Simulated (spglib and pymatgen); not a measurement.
```
CELL_PARAMETERS angstrom
      6.91501     0.00000     0.00000
     -3.45750     5.98857     0.00000
      0.00000     0.00000     5.03394
ATOMIC_POSITIONS crystal
  La 0.66667 0.33333 0.25000
  La 0.33333 0.66667 0.75000
  Hg 0.84017 0.15983 0.75000
  Hg 0.15983 0.84017 0.25000
  Hg 0.68034 0.84017 0.25000
  Hg 0.31966 0.15983 0.75000
  Hg 0.84017 0.68034 0.75000
  Hg 0.15983 0.31966 0.25000
```

### Question
Compute the reciprocal basis b1, b2, b3 (a_i·b_j = 2π δ_ij).

### Answer
rows in 1/Å:
```
0.9086  0.5246  0.0000
0.0000  1.0492  0.0000
0.0000  0.0000  1.2482
```

Zone volume 1.190 Å⁻³.

### Question
How many irreducible k-points remain of a Γ-centred 12×12×10 mesh, with time reversal?

### Answer
114 of 1440.

Coordinates from mp-862332 of the Materials Project (computed, not measured). (spglib and pymatgen; tolerance 0.01 Å.)
